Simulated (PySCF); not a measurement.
Gas-phase reaction: BO + F + 2 HO2 ⇌ BF(OH)2 + O3

Computed with PySCF and rigid-rotor harmonic-oscillator thermochemistry at 1 bar. † marks an energy on the PBE0/def2-TZVP geometry and frequencies; other levels use their own. MP2 and CCSD(T) freeze the core. 6-31G* has spherical d functions here. Open shells (unrestricted): BO (multiplicity 2), F (multiplicity 2), HO2 (multiplicity 2); the rest are closed-shell singlets. Spin-orbit splitting is ignored; it lowers the true energy and changes the entropy of F. B3LYP is the form with VWN-RPA correlation. BF(OH)2: computed as isolated molecules; such fragments, hydroxides, amides, oligomers or adducts are transient or little studied in the gas. MP2 isn't extrapolated to the basis-set limit. CCSD(T) isn't extrapolated to the basis-set limit. Strong static correlation: O3. Warning, large T1 diagnostic: O3 (CCSD(T)/def2-TZVPP†).

```csv
level,"ΔH°(298 K), kJ"
B3LYP/def2-TZVP†,___
BLYP/def2-TZVP†,-969
CCSD(T)/def2-TZVPP†,___
HF/6-31G*,-565
HF/def2-TZVP†,-572
MP2/def2-SVP†,-1075
PBE/def2-SVP,___
PBE0/def2-QZVP†,___
r2SCAN/def2-TZVP†,-981
LDA/def2-TZVP†,-1198
ωB97X-V/def2-TZVP†,-967
```

### Question
Complete the blanks.

### Answer

- B3LYP/def2-TZVP†, ΔH°(298 K), kJ: -949
- CCSD(T)/def2-TZVPP†, ΔH°(298 K), kJ: -989
- PBE/def2-SVP, ΔH°(298 K), kJ: -1045
- PBE0/def2-QZVP†, ΔH°(298 K), kJ: -959
